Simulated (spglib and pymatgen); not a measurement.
## Li$_{3}$PO$_{4}$ structure problem

This cell was written in a non-standard basis with a shifted origin.

```
CELL_PARAMETERS angstrom
      6.05747     5.20198     0.00000
      0.00000     5.20198     0.00000
     -6.05747     5.20198     4.81341
ATOMIC_POSITIONS crystal
  Li 0.40669 0.99178 0.80139
  Li 0.40669 0.83634 0.30139
  Li 0.90975 0.48872 0.80139
  Li 0.65888 0.06907 0.30205
  Li 0.90975 0.33328 0.30139
  Li 0.65888 0.25335 0.80205
  O  0.04840 0.61027 0.90027
  O  0.25222 0.83100 0.89539
  O  0.83030 0.24855 0.97347
  O  0.04840 0.73667 0.40027
  O  0.83030 0.38819 0.47347
  O  0.46580 0.31927 0.40027
  O  0.46580 0.19287 0.90027
  O  0.25222 0.11806 0.39539
  P  0.15014 0.75413 0.79331
  P  0.15014 0.60325 0.29331
```

Q: Reduce this cell to its standard setting and name the space group.

A: Orthorhombic, point group mm2, Pearson symbol oP16; the primitive cell holds 16 atoms. Sites, in one of the equivalent choices of origin:

Space group Pmn2₁ (No. 31); a = 6.057 Å, b = 5.202 Å, c = 4.813 Å, α = β = γ = 90.00°

```csv
atom,site,symmetry,x,y,z
Li,2a,m..,0.5000,0.1579,0.0097
Li,4b,1,0.2485,0.6723,0.0091
P,2a,m..,0.0000,0.1746,0.0010
O,4b,1,0.2087,0.3132,0.1079
O,2a,m..,0.0000,0.8935,0.1031
O,2a,m..,0.0000,0.1802,0.6811
```

Structure: Materials Project mp-13725, relaxed with DFT. Analysis: spglib and pymatgen, 0.01 Å.
